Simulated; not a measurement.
H4Al2Cl2, singlet, at a GFN2-xTB geometry (such geometries of metal compounds can be far from the true shape); MP2/cc-pVDZ.

Here is a job for the program.
Input for the program:
```yaml
crystal:
  periodic: [false, false, false]
  atoms:
    - {symbol: Al, position_ang: [1.55620752, -0.01473727, 0.00364963]}
    - {symbol: Al, position_ang: [-1.55620752, 0.01473727, -0.00364963]}
    - {symbol: Cl, position_ang: [0.01456879, 1.54563243, 0.02913942]}
    - {symbol: H, position_ang: [2.25190098, -0.04718921, 1.37716227]}
    - {symbol: H, position_ang: [2.25882487, 0.00447267, -1.36658368]}
    - {symbol: Cl, position_ang: [-0.01456879, -1.54563243, -0.02913942]}
    - {symbol: H, position_ang: [-2.25882487, -0.00447267, 1.36658368]}
    - {symbol: H, position_ang: [-2.25190098, 0.04718921, -1.37716227]}
basis:
  gaussian:
    orbitals: cc-pVDZ
magnetization: {spin_polarized: false}
correlation: {method: mp2}
```

The log (banner, timings and long lists left out):

```
Functional definition: HF
920 factors; integrals over basis functions are off by at most 6.6e-4 eV
mean field evaluation 1: about -38239.2022 eV, gradient 1.4e1 eV
mean field evaluation 2: about -38239.2092 eV, gradient 1.4e1 eV
mean field evaluation 4: about -38240.1249 eV, gradient 1.3e0 eV
mean field evaluation 8: about -38240.1317 eV, gradient 2.8e-4 eV
mean field -38240.13166164 eV, -1405.2989184732 hartree, gradient 1.0e-6 eV, S^2 0.000000; 0 other end points of the search recorded, 0 dependent functions left out
20 core orbitals not correlated
reference -38240.13166164 eV, -1405.2989184732 hartree; 12, 12 occupied and 60, 60 virtual orbitals, 920 factors
second order -11.38475755 eV of doubles, -0.00000000 eV of singles
Total energy: -38251.51641920 eV, -1405.7173005964 hartree
```
